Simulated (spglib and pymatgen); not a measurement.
**Tb3AlFeS7: one structure**

```cif
data_Al2Fe2S14Tb6
_chemical_formula_sum 'Tb6 Al2 Fe2 S14'
_space_group_name_H-M_alt 'P 1'
_space_group_IT_number 1
_cell_length_a 9.88187
_cell_length_b 9.88187
_cell_length_c 5.82704
_cell_angle_alpha 90.000
_cell_angle_beta 90.000
_cell_angle_gamma 120.000
loop_
_space_group_symop_operation_xyz
  'x, y, z'
loop_
_atom_site_label
_atom_site_type_symbol
_atom_site_fract_x
_atom_site_fract_y
_atom_site_fract_z
_atom_site_occupancy
Tb1 Tb 0.37207 0.13214 0.23281 1
Tb2 Tb 0.23993 0.37207 0.73281 1
Tb3 Tb 0.86786 0.23993 0.23281 1
Tb4 Tb 0.62793 0.86786 0.73281 1
Tb5 Tb 0.76007 0.62793 0.23281 1
Tb6 Tb 0.13214 0.76007 0.73281 1
Al1 Al 0.33333 0.66667 0.15334 1
Al2 Al 0.66667 0.33333 0.65334 1
Fe1 Fe 0.00000 0.00000 0.99522 1
Fe2 Fe 0.00000 0.00000 0.49522 1
S1 S 0.33333 0.66667 0.53209 1
S2 S 0.66667 0.33333 0.03209 1
S3 S 0.09697 0.51172 0.99483 1
S4 S 0.58525 0.09697 0.49483 1
S5 S 0.48828 0.58525 0.99483 1
S6 S 0.90303 0.48828 0.49483 1
S7 S 0.41475 0.90303 0.99483 1
S8 S 0.51172 0.41475 0.49483 1
S9 S 0.15320 0.23965 0.25581 1
S10 S 0.91355 0.15320 0.75581 1
S11 S 0.76035 0.91355 0.25581 1
S12 S 0.84680 0.76035 0.75581 1
S13 S 0.08645 0.84680 0.25581 1
S14 S 0.23965 0.08645 0.75581 1
```

Question: What is the symmetry of this crystal? Give space group, standard cell and sites.

Answer: Hexagonal, point group 6, Pearson symbol hP24; the primitive cell holds 24 atoms. Sites, in one of the equivalent choices of origin:

Space group P6₃ (No. 173); a = b = 9.882 Å, c = 5.827 Å, α = β = 90.00°, γ = 120.00°

```json
[
 {"atom": "Tb", "site": "6c", "symmetry": "1", "x": "0.3721", "y": "0.1321", "z": "0.2328"},
 {"atom": "Al", "site": "2b", "symmetry": "3..", "x": "0.3333", "y": "0.6667", "z": "0.1533"},
 {"atom": "Fe", "site": "2a", "symmetry": "3..", "x": "0.0000", "y": "0.0000", "z": "0.4952"},
 {"atom": "S", "site": "2b", "symmetry": "3..", "x": "0.6667", "y": "0.3333", "z": "0.0321"},
 {"atom": "S", "site": "6c", "symmetry": "1", "x": "0.5853", "y": "0.0970", "z": "0.4948"},
 {"atom": "S", "site": "6c", "symmetry": "1", "x": "0.1532", "y": "0.2396", "z": "0.2558"}
]
```

Structure: Materials Project mp-1192254, relaxed with DFT. By spglib and pymatgen, symprec 0.01 Å.
